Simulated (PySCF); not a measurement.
Gas-phase reaction: GeBr2 + Cl2 → GeCl2 + Br2

Energies from PySCF, thermal terms from the rigid-rotor harmonic-oscillator model, ideal gas at 1 bar. † marks an energy on the PBE0/def2-TZVP geometry and frequencies; other levels use their own. 6-31G* has spherical d functions here. All species are closed-shell singlets. Br, Ge: all electrons, no relativistic terms.

HF/6-31G* gives ΔH°(298 K) = -78 kJ.

Question: What do r2SCAN/def2-TZVP†, ωB97X-V/def2-TZVP†, HF/def2-TZVP† give?

Answer: r2SCAN/def2-TZVP†: -63 kJ; ωB97X-V/def2-TZVP†: -68 kJ; HF/def2-TZVP†: -71 kJ. For scale, ΔH°(298 K) is -78 kJ at this level, -66 kJ at ωB97M-V/def2-TZVP†, and runs from -78 to -56 kJ over the 20 levels computed († marks an energy on the PBE0/def2-TZVP geometry).
